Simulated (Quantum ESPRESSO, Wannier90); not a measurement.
**Wannier functions of GaNi3 (Cu3Au type)**

```xyz
4
Lattice="3.5365 0.0000 0.0000 0.0000 3.5365 0.0000 0.0000 0.0000 3.5365" Properties=species:S:1:pos:R:3 pbc="T T T"
Ga     0.0000     0.0000     0.0000
Ni     1.7683     0.0000     1.7683
Ni     0.0000     1.7683     1.7683
Ni     1.7683     1.7683     0.0000
```
Starting moments (μB, in the order of the record's atoms Ga Ni Ni Ni): 0.0 2.0 2.0 2.0.

Cell from Materials Project (mp-815), symmetrised, no further relaxation. Not found in the COD (Crystallography Open Database) copy used; not checked further. Method: PBEsol plane waves in Quantum ESPRESSO 7.5 (PseudoDojo norm-conserving files, 79 Ry, spinors with spin-orbit coupling, ferromagnetic start along z), Bloch states on a 4×4×4 mesh through Γ, Wannier90 4.0.1. Density: 12×12×12 mesh, cold smearing 0.01 Ry. Only the ferromagnetic state was computed; other magnetic orders were not tried.

A tight-binding model is made by disentanglement and projection with no localisation steps (num_iter = 0), so the 62 orbitals stay atom-like: hydrogen-like Ga: s;p; Ni: s;p;d, axes along x, y, z; frozen window up to 3.00 eV relative to the Fermi level. It follows pw.x to 21 meV rms for states up to 1.0 eV relative to the Fermi level. Matrix elements depend on this choice of orbitals and windows.

Question: What are the on-site energies relative to the Fermi level, and how fast do the hoppings decay?

Answer: 
| atom | orbitals | energy (eV) |
|---|---|---|
| Ga1 | s↑ s↓ | 1.82 |
| Ga1 | pz↑ px↑ py↑ | 9.75 |
| Ga1 | pz↓ px↓ py↓ | 9.72 |
| Ni2 | s↑ | 6.64 |
| Ni2 | s↓ | 6.69 |
| Ni2 | pz↑ pz↓ px↑ px↓ | 12.37 |
| Ni2 | py↑ | 13.42 |
| Ni2 | py↓ | 13.45 |
| Ni2 | dz2↑ | -1.79 |
| Ni2 | dz2↓ | -1.53 |
| Ni2 | dxz↑ | -1.96 |
| Ni2 | dxz↓ | -1.74 |
| Ni2 | dyz↑ dxy↑ | -1.93 |
| Ni2 | dyz↓ dxy↓ | -1.51 |
| Ni2 | dx2-y2↑ | -1.70 |
| Ni2 | dx2-y2↓ | -1.49 |
| Ni3 | s↑ | 6.64 |
| Ni3 | s↓ | 6.69 |
| Ni3 | pz↑ pz↓ py↑ py↓ | 12.37 |
| Ni3 | px↑ | 13.42 |
| Ni3 | px↓ | 13.45 |
| Ni3 | dz2↑ | -1.79 |
| Ni3 | dz2↓ | -1.53 |
| Ni3 | dxz↑ dxy↑ | -1.93 |
| Ni3 | dxz↓ dxy↓ | -1.51 |
| Ni3 | dyz↑ | -1.96 |
| Ni3 | dyz↓ | -1.74 |
| Ni3 | dx2-y2↑ | -1.70 |
| Ni3 | dx2-y2↓ | -1.49 |
| Ni4 | s↑ | 6.64 |
| Ni4 | s↓ | 6.69 |
| Ni4 | pz↑ | 13.43 |
| Ni4 | pz↓ | 13.45 |
| Ni4 | px↑ px↓ py↑ py↓ | 12.37 |
| Ni4 | dz2↑ | -1.66 |
| Ni4 | dz2↓ | -1.46 |
| Ni4 | dxz↑ dyz↑ | -1.93 |
| Ni4 | dxz↓ dyz↓ | -1.51 |
| Ni4 | dx2-y2↑ | -1.84 |
| Ni4 | dx2-y2↓ | -1.55 |

| distance of the centres (Å) | largest modulus (eV) |
|---|---|
| 2–3 | 2.2 |
| 3–4 | 0.34 |
| 4–5 | 0.17 |
| 5–6 | 0.38 |
| 6–7 | 0.045 |
